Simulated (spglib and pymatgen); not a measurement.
An unreduced description of a crystal follows.

```xyz
4
Lattice="-0.6096 -2.1600 -3.2548 4.9379 5.2410 -2.0018 7.9394 3.2717 -3.6582" Properties=species:S:1:pos:R:3 pbc="T T T"
Mn     7.4636     3.2236    -5.0037
Mn    10.3312     5.1558    -6.8231
S      3.9677     3.3107    -2.0055
S      6.8353     5.2429    -3.8250
```

Task: Determine the space group and list the independent atoms.

Result: Hexagonal, point group 6mm, Pearson symbol hP4, wurtzite structure; the primitive cell holds 4 atoms. Sites, in one of the equivalent choices of origin:

Space group P6₃mc (No. 186); a = b = 3.954 Å, c = 6.343 Å, α = β = 90.00°, γ = 120.00°

| atom | site | symmetry | x | y | z |
|---|---|---|---|---|---|
| Mn | 2b | 3m. | 0.6667 | 0.3333 | 0.4988 |
| S | 2b | 3m. | 0.6667 | 0.3333 | 0.1262 |

Coordinates from mp-2562 of the Materials Project (computed, not measured). Worked out with spglib and pymatgen to 0.01 Å.
